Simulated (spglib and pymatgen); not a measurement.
## TmAl₂ in Fd-3m

Space group Fd-3m, origin choice 1 (No. 227); a = b = c = 7.751 Å, α = β = γ = 90.00°

```tsv
atom	site	symmetry	x	y	z
Tm	8b	-43m	0.5000	0.5000	0.5000
Al	16c	.-3m	0.1250	0.1250	0.1250
```

What layers does a cut along (211) meet, and what is the surface unit cell?

Surface mesh 5.481 Å × 13.426 Å, angle 90.0°, area 73.59 Å². The stacking repeats (up to a lateral shift) every 1.582 Å. Layers (atoms within 0.1 Å grouped), per mesh:

```
layer  height (Å)    atoms  gap to next (Å)
-----  ----------  -------  ---------------
1            0.00  Al2 Tm2             0.79
2            0.79      Al2             0.79
```

The structure is the DFT-relaxed one (GGA, GGA+U or r2SCAN) of Materials Project entry mp-858. By spglib and pymatgen, symprec 0.01 Å.
